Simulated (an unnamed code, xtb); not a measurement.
System: SiCl3 (charge -1, singlet). It need not be the lowest isomer of its formula. Whether it binds its extra electron was not tested at this geometry. 
Coordinates optimised at B3LYP-D3(BJ)/def2-TZVP (unnamed code):
```xyz
4

Si    -0.0410    -0.0297     0.8560
Cl    -0.0354     1.9437    -0.1700
Cl     1.7099    -0.9220    -0.1858
Cl    -1.6407    -0.9973    -0.3490
```
Charge -1, spin multiplicity 1.

Harmonic wavenumbers from GFN2-xTB (xtb, at its own minimum), cm⁻¹: 123, 123, 182, 276, 277, 335.

Give the harmonic wavenumbers at B3LYP-D3(BJ)/def2-TZVP (unnamed code, finite differences of forces, unscaled).

141, 141, 195, 364, 364, 420 cm⁻¹. Zero-point energy 2.3 kcal/mol.

From these and the geometry, give the ideal-gas thermochemistry at 298.15 K and 1 atm (rigid rotor, harmonic oscillator).

Point group C3v, rotational symmetry number 3. Rotational constants 2.235, 2.235, 1.266 GHz. S(trans) 40.60, S(rot) 26.14, S(vib) 10.85, S(elec, spin only) 0.00, S 77.6 cal/(mol K). H(298) - H(0) 4.17 kcal/mol; G - E(el) -16.6 kcal/mol.
